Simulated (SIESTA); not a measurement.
Input and output of a self-consistent single point for Br (Cm, 4 atoms in the cell) (SIESTA).

Level of theory: GGA PBE, numerical atomic orbitals DZP, PseudoDojo PBE standard norm-conserving potentials (rewritten from UPF to PSML) (SIESTA 5.4.2).

```
CELL_PARAMETERS angstrom
      2.23328    -3.32499     0.00000
      2.23328     3.32499     0.00000
      0.00000     0.00000     8.69384
ATOMIC_POSITIONS crystal
  Br 0.86100 0.86100 0.89475
  Br 0.63900 0.63900 0.38900
  Br 0.36100 0.36100 0.61100
  Br 0.13900 0.13900 0.11100
```

Reference input (self-consistent single point, DFT, GGA PBE, numerical atomic orbitals DZP, PseudoDojo PBE standard norm-conserving potentials (rewritten from UPF to PSML)): XC.functional = GGA; XC.authors = PBE; potentials = PseudoDojo PBE standard; PAO.BasisSize = DZP; PAO.EnergyShift = 0.005 Ry; MeshCutoff = 400 Ry; kgrid.MonkhorstPack = 6 6 2; OccupationFunction = FD; ElectronicTemperature = 0.02 eV; MaxSCFIterations = 150; SCF.Mixer.Method = Pulay; SCF.Mixer.Weight = 0.2. This run's input differs from it in these lines:

```diff
@@ -29,5 +29,5 @@
 %block kgrid.MonkhorstPack
-    6   0   0  0.0
-    0   6   0  0.0
-    0   0   2  0.0
+    5   0   0  0.5
+    0   5   0  0.5
+    0   0   2  0.5
 %endblock kgrid.MonkhorstPack
```

Log, with long lists cut:

```
        iscf     Eharris(eV)        E_KS(eV)     FreeEng(eV)     dDmax    Ef(eV) dHmax(eV)
   scf:    1    -1706.876295    -1710.551950    -1710.551950  0.628815 -4.234751  1.290079
   scf:    2    -1710.823270    -1710.694490    -1710.694490  0.033834 -4.430486  0.854288
   scf:    3    -1710.882211    -1710.807541    -1710.807541  0.062014 -4.810354  0.178713
   scf:    4    -1710.823582    -1710.816061    -1710.816061  0.011374 -4.845734  0.060161
   scf:    5    -1710.819431    -1710.817887    -1710.817887  0.005346 -4.861283  0.027818
   [... 4 lines left out ...]
   scf:   10    -1710.818147    -1710.818147    -1710.818147  0.000020 -4.862907  0.000185
   scf:   11    -1710.818147    -1710.818147    -1710.818147  0.000011 -4.862970  0.000077
   scf:   12    -1710.818147    -1710.818147    -1710.818147  0.000012 -4.863003  0.000022
   scf:   13    -1710.818147    -1710.818147    -1710.818147  0.000004 -4.863003  0.000006
SCF Convergence by DM+H criterion
max |DM_out - DM_in|         :     0.0000041763
max |H_out - H_in|      (eV) :     0.0000063849
SCF cycle converged after 13 iterations

Using DM_out to compute the final energy and forces

siesta: E_KS(eV) =            -1710.8181

siesta: E_KS - E_eggbox =     -1710.8181

siesta: Atomic forces (eV/Ang):
     1   -1.057076   -0.000000   -1.855488
     2    0.694666   -0.000000   -1.213652
     3   -0.693652    0.000000    1.243694
     4    1.055671   -0.000000    1.825307
   Tot   -0.000391   -0.000000   -0.000140
   Max    1.855488
   Res    1.040427    sqrt( Sum f_i^2 / 3N )
   Max    1.855488    constrained

Stress tensor Voigt[x,y,z,yz,xz,xy] (kbar):      -18.44       -1.30      -52.47        0.00       -9.12       -0.00
(Free)E + p*V (eV/cell)    -1708.8784
   [... lines left out ...]
siesta: FreeEng =     -1710.818147
   [... lines left out ...]
siesta:    -0.011511   -0.000000   -0.005693
siesta:    -0.000000   -0.000812    0.000000
siesta:    -0.005693    0.000000   -0.032747

siesta: Cell volume =        129.114736 Ang**3

siesta: Pressure (static):
siesta:                Solid            Molecule  Units
siesta:           0.00016362          0.00052112  Ry/Bohr**3
siesta:           0.01502331          0.04784734  eV/Ang**3
siesta:          24.06999717         76.65989672  kBar
```

The run converged in 13 iterations. Against the reference run the free energy stays essentially unchanged (within 1 meV/atom), the pressure moves little (2.42 to 2.41 GPa), the largest force hardly changes (2.130 to 2.135 eV/Å) and the gap on the mesh goes from 1.777 to 1.844 eV.

The starting cell has typed, rounded lattice constants, without a prior relaxation at this level. Its lattice was rescaled by up to half a per cent. One atom was moved a little off its site on purpose. Values carry the incompleteness of an atom-centred basis. Forces in this geometry exceed 1 eV/Å. Another mesh or the band path of this cell gives a smaller gap, so this value is not converged in the mesh.
